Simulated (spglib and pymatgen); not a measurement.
Fe3B structure problem

Fe3B: tetragonal, a = 8.5815 Å, b = 8.5815 Å, c = 4.2455 Å, α = 90.00°, β = 90.00°, γ = 90.00°.

Task: Compute d for (-1 2 3) and (0 3 -2) and their interplanar angle.

Result: d(-1 2 3) = 1.328 Å, d(0 3 -2) = 1.705 Å, angle between normals 124.7°; both lie in the zone [-13 -2 -3].

Task: Compute d for (0 3 -2) and (2 -1 3) and their interplanar angle.

Result: d(0 3 -2) = 1.705 Å, d(2 -1 3) = 1.328 Å, angle between normals 147.7°; both lie in the zone [7 -4 -6].

Task: Give the spacings of the planes (312) and (-1 0 3) and the angle between them.

Result: d(312) = 1.672 Å, d(-1 0 3) = 1.396 Å, angle between normals 47.0°; both lie in the zone [3 -11 1].

Coordinates from mp-1181327 of the Materials Project (computed, not measured). (spglib and pymatgen; tolerance 0.01 Å.)
